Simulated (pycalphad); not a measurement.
CALPHAD calculation (pycalphad, COST 507 light-alloy database (1999)), 1 atm. These are 1990s assessments: newer ones move some temperatures and phases. Kinetics are ignored, which matters at the lower temperatures.

Task: How does the equilibrium phase assembly of Cu-42.7Al (at.%) change on cooling from 1777 °C to 227 °C?

Result: 
```
T (°C)               phases above               phases below
------  -------------------------  -------------------------
924.1                      LIQUID            BCC_A2 + LIQUID
850.9             BCC_A2 + LIQUID      ALCU_EPSILON + LIQUID
836.6       ALCU_EPSILON + LIQUID               ALCU_EPSILON
709.5                ALCU_EPSILON   ALCU_EPSILON + GAMMA_D83
686.6    ALCU_EPSILON + GAMMA_D83  ALCU_DELTA + ALCU_EPSILON
582.7   ALCU_DELTA + ALCU_EPSILON     ALCU_DELTA + ALCU_ZETA
```
Changes were sought between steps of 50 K, so a narrower field can be missed.

Database names, with the compositions (at.%) that they take in these runs: ALCU_EPSILON: Cu 56 Al 43; ALCU_DELTA: Cu 60 Al 40; ALCU_ZETA: Cu 55 Al 45. BCC_A2 is bcc.
